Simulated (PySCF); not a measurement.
Gas-phase reaction: SnO₂ + 2 SnI₂ ⇌ SnI₄ + Sn₂O₂

Computed with PySCF and rigid-rotor harmonic-oscillator thermochemistry at 1 bar. † marks an energy on the PBE0/def2-TZVP geometry and frequencies; other levels use their own. All species are closed-shell singlets. I, Sn: scalar-relativistic def2 core potential, no spin-orbit coupling. SnO₂, Sn₂O₂: computed as isolated molecules; such fragments, hydroxides, amides, oligomers or adducts are transient or little studied in the gas. The harmonic model lacks anharmonicity and excited electronic states, which grow with temperature; levels with a mode under 35 cm⁻¹ are left out. Soft modes under 120 cm⁻¹ make the harmonic entropy rough for SnI₂, SnI₄.

ΔH° and ΔS° at 298 K: HF/def2-TZVP† -431 kJ, -184 J/K; M06-2X/def2-TZVP† -419 kJ, -184 J/K; PBE0/def2-QZVP† -369 kJ, -184 J/K; PBE0/def2-SVP† -383 kJ, -184 J/K; PBE0/def2-TZVP -365 kJ, -184 J/K.

Problem. With the heat capacities included, give log10 K (1 bar) at 800, 1000, 1400, 2000, 2500 K from HF/def2-TZVP†, M06-2X/def2-TZVP†, PBE0/def2-QZVP†, PBE0/def2-SVP†, PBE0/def2-TZVP.

Solution. 
| T (K) | HF/def2-TZVP† | M06-2X/def2-TZVP† | PBE0/def2-QZVP† | PBE0/def2-SVP† | PBE0/def2-TZVP |
|---|---|---|---|---|---|
| 800 | 18.7 | 17.9 | 14.7 | 15.6 | 14.4 |
| 1000 | 13.2 | 12.6 | 10.0 | 10.7 | 9.8 |
| 1400 | 6.9 | 6.5 | 4.6 | 5.1 | 4.5 |
| 2000 | 2.3 | 2.0 | 0.7 | 1.0 | 0.6 |
| 2500 | 0.2 | -0.1 | -1.1 | -0.8 | -1.2 |
